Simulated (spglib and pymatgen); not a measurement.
## SnS in Aem2

```cif
data_S4Sn4
_chemical_formula_sum 'Sn4 S4'
_space_group_name_H-M_alt 'Aem2'
_space_group_IT_number 39
_space_group_name_Hall 'A 2 -2b'
_cell_length_a 22.42883
_cell_length_b 5.78452
_cell_length_c 5.90321
_cell_angle_alpha 90.000
_cell_angle_beta 90.000
_cell_angle_gamma 90.000
loop_
_space_group_symop_operation_xyz
  'x, y, z'
  '-x, -y, z'
  '-x, y+1/2, z'
  'x, -y+1/2, z'
  'x, y+1/2, z+1/2'
  '-x, -y+1/2, z+1/2'
  '-x, y, z+1/2'
  'x, -y, z+1/2'
loop_
_atom_site_label
_atom_site_type_symbol
_atom_site_symmetry_multiplicity
_atom_site_Wyckoff_symbol
_atom_site_fract_x
_atom_site_fract_y
_atom_site_fract_z
_atom_site_occupancy
Sn1 Sn 4 c 0.43491 0.25000 0.00846 1
S1 S 4 c 0.45177 0.25000 0.45754 1
```

Q: How many optical modes are there at Γ, of which symmetry, and which show in IR and Raman spectra?

A: Point group mm2, 4 atoms in the primitive cell, 12 modes. Γ = 4A1 + 2A2 + 4B1 + 2B2. Acoustic: A1 + B1 + B2. IR active: 3A1 + 3B1 + B2. Raman active: 3A1 + 2A2 + 3B1 + B2. Silent: none. (Labels as in phonopy's character tables, standard setting.)

The structure is the DFT-relaxed one (GGA, GGA+U or r2SCAN) of Materials Project entry mp-554134. (spglib and pymatgen; tolerance 0.01 Å.)
